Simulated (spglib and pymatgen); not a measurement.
## Er₂Ge₅Rh₃: one structure

Space group C2/c (No. 15); a = 11.249 Å, b = 12.087 Å, c = 5.820 Å, α = 90.00°, β = 118.04°, γ = 90.00°

```json
[
 {"atom": "Er", "site": "8f", "symmetry": "1", "x": "0.2298", "y": "0.3605", "z": "0.2348"},
 {"atom": "Ge", "site": "8f", "symmetry": "1", "x": "0.1696", "y": "0.0951", "z": "0.1680"},
 {"atom": "Ge", "site": "4e", "symmetry": "2", "x": "0.0000", "y": "0.2074", "z": "0.7500"},
 {"atom": "Ge", "site": "4e", "symmetry": "2", "x": "0.0000", "y": "0.4875", "z": "0.2500"},
 {"atom": "Ge", "site": "4e", "symmetry": "2", "x": "0.0000", "y": "0.2216", "z": "0.2500"},
 {"atom": "Rh", "site": "4e", "symmetry": "2", "x": "0.0000", "y": "0.0021", "z": "0.7500"},
 {"atom": "Rh", "site": "8f", "symmetry": "1", "x": "0.0975", "y": "0.6423", "z": "0.1241"}
]
```

Problem. List the strongest reflections for Co Kα radiation (λ = 1.79026 Å).

Solution. Simulated powder pattern, Co Kα, λ = 1.79026 Å (kinematic, ideal powder, no thermal factors, no anomalous dispersion; the 30 strongest lines at most, above 1 %, up to 2θ = 90°):

| 2θ (°) | d (Å) | I/Imax (%) | hkl |
|---|---|---|---|
| 27.75 | 3.733 | 9.2 | (130) |
| 34.46 | 3.022 | 22 | (040) |
| 35.88 | 2.906 | 21 | (-2 0 2) |
| 39.01 | 2.681 | 8.3 | (-3 1 2) |
| 39.53 | 2.647 | 57 | (221) |
| 40.58 | 2.581 | 79 | (240) |
| 40.73 | 2.572 | 8.0 | (-2 4 1) |
| 40.79 | 2.568 | 65 | (002) |
| 40.98 | 2.557 | 8.2 | (330) |
| 41.11 | 2.550 | 65 | (-4 2 1) |
| 42.28 | 2.482 | 17 | (400) |
| 42.84 | 2.451 | 38 | (-4 0 2) |
| 46.10 | 2.286 | 13 | (311) |
| 46.43 | 2.271 | 13 | (-3 3 2) |
| 47.96 | 2.202 | 18 | (-5 1 1) |
| 50.60 | 2.094 | 100 | (-2 4 2) |
| 52.73 | 2.016 | 7.4 | (331) |
| 54.42 | 1.958 | 8.8 | (-5 3 1) |
| 58.86 | 1.822 | 16 | (421) |
| 63.50 | 1.701 | 8.3 | (170) |
| 65.15 | 1.663 | 14 | (261) |
| 65.82 | 1.647 | 14 | (023) |
| 66.27 | 1.638 | 8.3 | (-4 6 1) |
| 69.14 | 1.577 | 12 | (-6 2 3)+(171) |
| 69.46 | 1.571 | 8.0 | (-6 4 2) |
| 76.07 | 1.453 | 19 | (-4 0 4) |
| 76.15 | 1.451 | 12 | (640) |
| 80.37 | 1.387 | 7.5 | (223) |
| 84.53 | 1.331 | 8.0 | (-4 8 1)+(190) |
| 88.62 | 1.281 | 14 | (-2 4 4) |

Coordinates from mp-984743 of the Materials Project (computed, not measured). (spglib and pymatgen; tolerance 0.01 Å.)
